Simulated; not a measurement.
Space group I4/mmm (No. 139); a = 3.1057 Å, b = 3.1057 Å, c = 7.3616 Å, α = 90.00°, β = 90.00°, γ = 90.00°

| atom | site | symmetry | x | y | z |
|---|---|---|---|---|---|
| Mn | 2a | 4/mmm | 0.0000 | 0.0000 | 0.0000 |
| Si | 4e | 4mm | 0.0000 | 0.0000 | 0.3373 |

All Si atoms are moved by 0.15 Å along [001], the rest is kept.

What space group results, and how do the sites split?

Tetragonal, point group 4mm (order 8, from 16), Pearson symbol tI6. (No energy is implied.) Sites in one of the equivalent settings:

Space group I4mm (No. 107); a = 3.1057 Å, b = 3.1057 Å, c = 7.3616 Å, α = 90.00°, β = 90.00°, γ = 90.00°

| atom | site | symmetry | x | y | z |
|---|---|---|---|---|---|
| Mn | 2a | 4mm | 0.0000 | 0.0000 | 0.0000 |
| Si | 2a | 4mm | 0.0000 | 0.0000 | 0.3576 |
| Si | 2a | 4mm | 0.0000 | 0.0000 | 0.6831 |

Cell and atoms are relaxed ones (PBE, magnetic, in a state not proven the lowest, no dispersion term). This is a model phase: the elements were set into a structure type, and it need not exist. By spglib and pymatgen, symprec 0.01 Å.
